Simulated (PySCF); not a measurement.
Gas-phase reaction: B₂H₆ + F₂ + 6 O ⇌ 2 BF(OH)₂ + 2 OH

Energies from PySCF, thermal terms from the rigid-rotor harmonic-oscillator model, ideal gas at 1 bar. † marks an energy on the PBE0/def2-TZVP geometry and frequencies; other levels use their own. MP2 freezes the core. 6-31G* has spherical d functions here. Open shells (unrestricted): O (multiplicity 3), OH (multiplicity 2); the rest are closed-shell singlets. Spin-orbit splitting is ignored; it lowers the true energy and changes the entropy of O, OH. BF(OH)₂: computed as isolated molecules; such fragments, hydroxides, amides, oligomers or adducts are transient or little studied in the gas. MP2 isn't extrapolated to the basis-set limit.

```
level               ΔH°(298 K), kJ
------------------  --------------
HF/6-31G*                    -2427
HF/def2-TZVP†           (withheld)
MP2/def2-SVP†           (withheld)
PBE0/def2-TZVP               -3477
ωB97X-V/def2-TZVP†           -3495
```

### Question
Some entries are withheld; supply them.

### Answer

- HF/def2-TZVP†, ΔH°(298 K), kJ: -2549
- MP2/def2-SVP†, ΔH°(298 K), kJ: -3522
